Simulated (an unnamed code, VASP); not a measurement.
# Al2TePtSe2S (1T-PtSTe under Al2Se2, AA): VASP beside the unnamed code, part 2 of 2

Wanted: the spread between two codes on one cell, functional and k mesh. Of the first pair: The structure shown is the start of the unnamed-code relaxation below; VASP solves that cell, so the two are compared at the walk's first step.

VASP 6.6.1 and the unnamed code.

So far: Set-up; the unnamed code: relaxation, PBE with D3(BJ).

## Step 3: VASP: single point, PBE with D3(BJ), start cell, pair 1

Level of this step: PBE with D3(BJ); plane waves and PAW (Te, Pt, S, Se, Al) (VASP).

The same cell, functional, mesh and smearing now go to VASP, with its own data sets.

Lines of VASP's logs that name or quote its potential files are left out.

Contents of INCAR:

```
SYSTEM = Al2TePtSe2S
PREC = Accurate
ENCUT = 400
EDIFF = 1E-06
NELM = 120
ISMEAR = -1
SIGMA = 0.05
LREAL = .FALSE.
ALGO = Normal
GGA = PE
IVDW = 12
NBANDS = 27
LASPH = .TRUE.
LORBIT = 11
LWAVE = .FALSE.
LCHARG = .FALSE.
ISIF = 2
LDIPOL = .TRUE.
IDIPOL = 3
DIPOL = 0.5 0.5 0.499
LVHAR = .TRUE.
GGA_COMPAT = .FALSE.
EFERMI = MIDGAP
NELMDL = -8
KPAR = 2
```

Contents of POSCAR:

```
Al2TePtSe2S
1.0
    3.8007000000      0.0000000000      0.0000000000
   -1.9003500000      3.2915030000      0.0000000000
    0.0000000000      0.0000000000     50.8286910000
Te Pt S Se Al
1 1 1 2 2
Direct
    0.6666667173      0.3333334346      0.4023318248
    0.0000000000      0.0000000000      0.4307380058
    0.3333332827      0.6666665654      0.4483349178
    0.3333332827      0.6666665654      0.5083403977
    0.3333332827      0.6666665654      0.5976681752
    0.0000000000      0.0000000000      0.5291988338
    0.0000000000      0.0000000000      0.5768097392
```

Contents of KPOINTS:

```
Automatic mesh
0
Gamma
12 12 1
0 0 0
```

PAW data sets: Te, Pt, S, Se and Al (PBE family, release 64).

Started as:

```sh
$ mpirun -np 2 vasp_std
```

Numbers of over 12 decimals in the logs are rounded to 6 here.

What it wrote:

```text
[banner, memory and clock lines left out]
running    2 mpi-ranks, on    1 nodes
 distrk:  each k-point on    1 cores,    2 groups
 distr:  one band on    1 cores,    1 groups

 POSCAR found type information on POSCAR TePtS SeAl
 POSCAR found :  5 types and       7 ions
 LDA part: xc-table for (Slater+PW92), standard interpolation
|                                                                             |
|           W    W    AA    RRRRR   N    N  II  N    N   GGGG   !!!           |
|           W    W   A  A   R    R  NN   N  II  NN   N  G    G  !!!           |
|           W    W  A    A  R    R  N N  N  II  N N  N  G       !!!           |
|           W WW W  AAAAAA  RRRRR   N  N N  II  N  N N  G  GGG   !            |
|           WW  WW  A    A  R   R   N   NN  II  N   NN  G    G                |
|           W    W  A    A  R    R  N    N  II  N    N   GGGG   !!!           |
|                                                                             |
|     One of the lattice vectors is very long (>50 A), but AMIN is rather     |
|     large. This can spoil convergence since charge sloshing might occur     |
|     along the long lattice vector. If problems with convergence are         |
|     observed, try to decrease AMIN to a smaller value (e.g. 0.01).          |
|     Note: This warning only applies if the self-consistency cycle is        |
|     used.                                                                   |
|                                                                             |

 POSCAR, INCAR and KPOINTS ok, starting setup
 FFT: planning ... GRIDC
 FFT: planning ... GRID_SOFT
 FFT: planning ... GRID
 WAVECAR not read
 entering main loop
       N       E                     dE             d eps       ncg     rms          rms(c)
DAV:   1     0.286539477035E+03    0.28654E+03   -0.10900E+04  1058   0.849E+02
DAV:   2     0.113273585708E+02   -0.27521E+03   -0.26570E+03  1629   0.173E+02
DAV:   3    -0.305518310551E+02   -0.41879E+02   -0.41148E+02  1270   0.763E+01
DAV:   4    -0.321375355792E+02   -0.15857E+01   -0.15707E+01  1363   0.171E+01
DAV:   5    -0.321792552908E+02   -0.41720E-01   -0.41678E-01  1499   0.288E+00
DAV:   6    -0.321800707007E+02   -0.81541E-03   -0.81519E-03  1397   0.359E-01
DAV:   7    -0.321800873955E+02   -0.16695E-04   -0.16695E-04  1512   0.521E-02
DAV:   8    -0.321800876110E+02   -0.21557E-06   -0.21572E-06  1248   0.615E-03    0.176E+01
DAV:   9    -0.310153727170E+02    0.11647E+01   -0.81093E+00  1182   0.198E+01    0.129E+01
DAV:  10    -0.309228977101E+02    0.92475E-01   -0.37681E+00  1200   0.131E+01    0.429E+00
DAV:  11    -0.307781188675E+02    0.14478E+00   -0.66968E-01  1285   0.602E+00    0.896E-01
DAV:  12    -0.307791464427E+02   -0.10276E-02   -0.16873E-01  1098   0.231E+00    0.887E-01
DAV:  13    -0.307785281027E+02    0.61834E-03   -0.98509E-03  1285   0.490E-01    0.552E-01
DAV:  14    -0.307776155682E+02    0.91253E-03   -0.26160E-03  1279   0.310E-01    0.408E-01
[...]
DAV:  22    -0.307778171044E+02   -0.31319E-04   -0.37611E-06   997   0.548E-03    0.860E-03
DAV:  23    -0.307778240702E+02   -0.69658E-05   -0.18801E-07   843   0.207E-03    0.783E-03
DAV:  24    -0.307778393578E+02   -0.15288E-04   -0.69799E-07   870   0.210E-03    0.332E-03
DAV:  25    -0.307778447036E+02   -0.53458E-05   -0.11039E-07   826   0.106E-03    0.141E-03
DAV:  26    -0.307778493570E+02   -0.46533E-05   -0.59908E-08   778   0.779E-04    0.892E-04
DAV:  27    -0.307778521899E+02   -0.28329E-05   -0.32903E-08   781   0.491E-04    0.116E-03
DAV:  28    -0.307778536043E+02   -0.14145E-05   -0.16187E-08   742   0.379E-04    0.767E-04
DAV:  29    -0.307778541366E+02   -0.53231E-06   -0.67778E-09   696   0.249E-04
   1 F= -.32926628E+02 E0= -.32919524E+02  d E =-.142077E-01
```

From OUTCAR (step 3):

```text
ion  position               nearest neighbor table
   1  0.667  0.333  0.402-   2 2.63   2 2.63   2 2.63   3 3.21   3 3.21   3 3.21
   2  0.000  0.000  0.431-   3 2.37   3 2.37   3 2.37   1 2.63   1 2.63   1 2.63
   3  0.333  0.667  0.448-   2 2.37   2 2.37   2 2.37   1 3.21   1 3.21   1 3.21
   4  0.333  0.667  0.508-   6 2.44   6 2.44   6 2.44
   5  0.333  0.667  0.598-   7 2.44   7 2.44   7 2.44
   6  0.000  0.000  0.529-   7 2.42   4 2.44   4 2.44   4 2.44
   7  0.000  0.000  0.577-   6 2.42   5 2.44   5 2.44   5 2.44

  LATTYP: Found a hexagonal cell.
 ALAT       =     3.8007000000
 C/A-ratio  =    13.3735077749

 Subroutine GETGRP returns: Found  6 space group operations
 (whereof  6 operations were pure point group operations)

The static configuration has the point symmetry C_3v.

 Found     19 irreducible k-points:

   k-points           NKPTS =     19   k-points in BZ     NKDIM =     19   number of bands    NBANDS=     27

   dimension x,y,z NGX =    28 NGY =   28 NGZ =  336
   dimension x,y,z NGXF=    56 NGYF=   56 NGZF=  672

   ENCUT  =  400.0 eV  29.40 Ry    5.42 a.u.   6.20  6.20 82.89*2*pi/ulx,y,z

   NELECT =      40.0000    total number of electrons

 k-points in reciprocal lattice and weights: Automatic mesh
   0.00000000  0.00000000  0.00000000       0.007
   0.08333333  0.00000000  0.00000000       0.042
   0.16666667  0.00000000  0.00000000       0.042
   0.25000000  0.00000000  0.00000000       0.042
   0.33333333 -0.00000000  0.00000000       0.042
   0.41666667  0.00000000  0.00000000       0.042
   0.50000000  0.00000000  0.00000000       0.021
   0.08333333  0.08333333  0.00000000       0.042
   0.16666667  0.08333333  0.00000000       0.083
[...]
0.33333333  0.25000000  0.00000000       0.083
   0.33333333  0.33333333  0.00000000       0.014

 dipolmoment           0.000000      0.000000      0.053279 electrons x Angstroem

 average (electrostatic) potential at core
       1 -97.1385       2 -77.0331       3 -94.2591       4 -60.4992       5 -60.3916
       6 -82.6443       7 -82.6035

 E-fermi :  -1.7669

 k-point     1 :       0.0000    0.0000    0.0000
  band No.  band energies     occupation
    ...
     16      -3.9445      2.00000
     17      -3.3096      2.00000
     18      -2.7133      2.00000
     19      -2.7133      2.00000
     20      -2.0897      1.99686
     21      -0.2099      0.00000
     22       0.3558      0.00000
     23       0.3925      0.00000
     24       0.3926      0.00000
     25       1.1702      0.00000
    ...

 k-point     2 :       0.0833    0.0000    0.0000
  band No.  band energies     occupation
    ...
     16      -4.0347      2.00000
     17      -3.3500      2.00000
     18      -2.9007      2.00000
     19      -2.7625      2.00000
     20      -1.9410      1.94034
     21      -0.1346      0.00000
     22       0.2470      0.00000
     23       0.2470      0.00000
     24       0.7080      0.00000
     25       1.3933      0.00000
    ...

 k-point     3 :       0.1667    0.0000    0.0000
  band No.  band energies     occupation
    ...
     16      -4.2607      2.00000
     17      -3.5727      2.00000
     18      -2.9733      2.00000
     19      -2.9496      2.00000
     20      -1.8541      1.70235
     21      -1.0039      0.00000
     22       0.0075      0.00000
     23       0.4726      0.00000
     24       0.8735      0.00000
     25       1.7975      0.00000
    ...

 Edisp (eV)   -2.14877

  Total       2.87324     2.87324     8.68702     0.00000     0.00000     0.00000
  in kB       7.23963     7.23963    21.88844     0.00000     0.00000     0.00000
  external pressure =       12.12 kB  Pullay stress =        0.00 kB

  energy-cutoff  :      400.00
  volume of cell :      635.87
      direct lattice vectors                 reciprocal lattice vectors
     3.800700000  0.000000000  0.000000000     0.263109427  0.151906287  0.000000000
    -1.900350000  3.291503000  0.000000000     0.000000000  0.303812574  0.000000000
     0.000000000  0.000000000 50.828691000     0.000000000  0.000000000  0.019673928

 POSITION                                       TOTAL-FORCE (eV/Angst)
 -----------------------------------------------------------------------------------
      1.90035      1.09717     20.45000         0.000000     -0.000000     -0.617719
      0.00000      0.00000     21.89385        -0.000000      0.000000     -1.727817
      0.00000      2.19434     22.78828        -0.000000      0.000000      1.829253
      0.00000      2.19434     25.83828        -0.000000     -0.000000     -0.189596
      0.00000      2.19434     30.37869        -0.000000      0.000000      0.630912
      0.00000      0.00000     26.89848         0.000000      0.000000     -0.429992
      0.00000      0.00000     29.31848         0.000000      0.000000      0.504958
 -----------------------------------------------------------------------------------
    total drift:                                0.000000      0.000335     -0.000790

  FREE ENERGIE OF THE ION-ELECTRON SYSTEM (eV)
  ---------------------------------------------------
  free  energy   TOTEN  =       -32.9266276504 eV

  energy  without entropy=      -32.9124199562  energy(sigma->0) =      -32.91952380

 vacuum level on the upper side and lower side of the slab         2.962         2.192

 total charge
# of ion       s       p       d       tot
------------------------------------------
    1        1.396   1.920   0.067   3.384
    2        0.697   0.773   8.089   9.559
    3        1.360   2.290   0.000   3.650
    4        1.460   2.433   0.032   3.926
    5        1.451   2.447   0.028   3.926
    6        0.425   0.371   0.000   0.796
    7        0.425   0.370   0.000   0.795
--------------------------------------------------
tot          7.215  10.604   8.216  26.035

[... 3 further parts left out ...]
```

## Step 4: Differences

Known differences besides the potentials themselves: the unnamed code cuts the interaction across the vacuum, VASP repeats the sheet with a dipole correction (LDIPOL); the data sets hold 78 valence electrons in the unnamed code (on its default PAW (the set named soft_2) files) and 40 in VASP; the cutoff is 420 eV in the unnamed code and 400 eV in VASP. Total energies have different zeros and are not compared.

Forces (eV/Å; atoms numbered as in POSCAR):

```csv
atom,"unnamed code x, y, z","VASP x, y, z"
Te1,"0.000, 0.000, -0.658","0.000, 0.000, -0.618"
Pt2,"0.000, 0.000, -1.712","0.000, 0.000, -1.728"
S3,"0.000, 0.000, 1.857","0.000, 0.000, 1.829"
Se4,"0.000, 0.000, -0.185","0.000, 0.000, -0.190"
Se5,"0.000, 0.000, 0.625","0.000, 0.000, 0.631"
Al6,"0.000, 0.000, -0.434","0.000, 0.000, -0.430"
Al7,"0.000, 0.000, 0.507","0.000, 0.000, 0.505"
```

The forces differ by 11 meV/Å r.m.s., which is 1.9 % of the r.m.s. force of 0.601 eV/Å (both taken over all components). Where the cell holds vacuum, a pressure given here is an average over it and none of the material.

## Step 5: unnamed code: relaxation, PBE with D3(BJ)

This run makes the geometry at which the two programs are then compared.

The structure compared here is the end of the unnamed-code relaxation.

This is the run of step 2 again, met here at its other cell.

## Step 6: VASP: single point, PBE with D3(BJ), relaxed cell, pair 2

The same cell, functional, mesh and smearing now go to VASP, with its own data sets.

INCAR is that of step 3.

Contents of POSCAR:

```
Al2TePtSe2S
1.0
    3.7462245466      0.0000000000      0.0000000000
   -1.8731122733      3.2443256257      0.0000000000
    0.0000000000      0.0000000000     50.8286913136
Te Pt S Se Al
1 1 1 2 2
Direct
    0.6666666667      0.3333333333      0.3894127060
    0.0000000000      0.0000000000      0.4184492388
    0.3333333333      0.6666666667      0.4421310761
    0.3333333333      0.6666666667      0.5126575370
    0.3333333333      0.6666666667      0.6090625542
    0.0000000000      0.0000000000      0.5356319102
    0.0000000000      0.0000000000      0.5860768442
```

KPOINTS is that of step 3.

Started as:

```sh
$ mpirun -np 2 vasp_std
```

What it wrote:

```text
[banner, memory and clock lines left out]
running    2 mpi-ranks, on    1 nodes
[...]
LDA part: xc-table for (Slater+PW92), standard interpolation
 [... a notice as in an earlier step ...]

 POSCAR, INCAR and KPOINTS ok, starting setup
[...]
entering main loop
       N       E                     dE             d eps       ncg     rms          rms(c)
DAV:   1     0.280654725486E+03    0.28065E+03   -0.10918E+04  1058   0.849E+02
DAV:   2     0.102359318409E+02   -0.27042E+03   -0.26151E+03  1623   0.175E+02
DAV:   3    -0.313644504299E+02   -0.41600E+02   -0.40620E+02  1278   0.755E+01
DAV:   4    -0.328338607248E+02   -0.14694E+01   -0.14597E+01  1411   0.166E+01
[...]
DAV:  27    -0.315145662252E+02   -0.27955E-05   -0.29761E-08   762   0.442E-04    0.101E-03
DAV:  28    -0.315145673274E+02   -0.11022E-05   -0.10830E-08   722   0.365E-04    0.376E-04
DAV:  29    -0.315145681183E+02   -0.79088E-06   -0.12587E-08   708   0.290E-04
   1 F= -.33530590E+02 E0= -.33530171E+02  d E =-.836923E-03
```

Parts of OUTCAR (step 6):

```text
 Edisp (eV)   -2.01602

  Total      -0.12871    -0.12871    -0.11363     0.00000     0.00000     0.00000
  in kB      -0.33381    -0.33381    -0.29469     0.00000     0.00000     0.00000
  external pressure =       -0.32 kB  Pullay stress =        0.00 kB

 POSITION                                       TOTAL-FORCE (eV/Angst)
 -----------------------------------------------------------------------------------
      1.87311      1.08144     19.79334         0.000000     -0.000000      0.034196
      0.00000      0.00000     21.26923        -0.000000      0.000000     -0.004427
     -0.00000      2.16288     22.47294         0.000000      0.000000     -0.029694
     -0.00000      2.16288     26.05771        -0.000000      0.000000     -0.005394
     -0.00000      2.16288     30.95785        -0.000000     -0.000000      0.005300
      0.00000      0.00000     27.22547         0.000000      0.000000      0.005425
      0.00000      0.00000     29.78952        -0.000000      0.000000     -0.005406
 -----------------------------------------------------------------------------------
    total drift:                                0.000000     -0.000001      0.000700

  FREE ENERGIE OF THE ION-ELECTRON SYSTEM (eV)
  ---------------------------------------------------
  free  energy   TOTEN  =       -33.5305895458 eV

  energy  without entropy=      -33.5297526232  energy(sigma->0) =      -33.53017108

[... 1 part as in an earlier step ...]

[... 2 further parts left out ...]
[key lines of the parts left out:]
E-fermi :  -2.0957
```

## Step 7: Differences

What differs besides the data sets and the points named for the pairs above, as far as they apply: the data sets hold 78 valence electrons in the unnamed code (on its default PAW (the set named soft_2) files) and 40 in VASP. Total energies have different zeros and are not compared.

Both answers:

| quantity | unnamed code | VASP | difference |
| --- | --- | --- | --- |
| gap on the k mesh (eV) | 0.435 | 0.444 | -0.009 |

The largest component of a force difference here is 34 meV/Å. A gap on the mesh is an upper bound, since the band edges may lie between its points; neither run holds spin-orbit coupling, which can move the band edges of a compound of Pt. Where the cell holds vacuum, a pressure given here is an average over it and none of the material.

## Step 8: What came out

```
r.m.s. force difference (single point, PBE with D3(BJ), start cell, pair 1)           : 1.9 % of the r.m.s. force
difference in gap on the k mesh (single point, PBE with D3(BJ), relaxed cell, pair 2) : -0.0092 eV
r.m.s. force difference (single point, PBE with D3(BJ), relaxed cell, pair 2)         : 10 meV/Å
```

**Reading.** The r.m.s. force difference is 10 meV/Å (single point, PBE with D3(BJ), relaxed cell, pair 2), within the 12 meV/Å picked in this series as the mark of a large difference. The data sets hold unlike numbers of valence electrons (78 in the unnamed code and 40 in VASP), so part of the differences may come from the potentials. How closely two codes agree says nothing of how well the functional describes the real material.

[Lines on the potential files, build, host, timing and source positions are cut from VASP's logs without a mark.]

[Logs are printed without paths, hosts, clocks, repeated set-up lines and the standing remarks that a program may print on its own settings, such as how far it seeks lower states.]

[Hosts, paths, dates, database ids (printed as entryN), source tags and the programs' standing remarks are cut or masked in the printed files.]

[VASP runs that did not converge can be left out without a line of their own.]
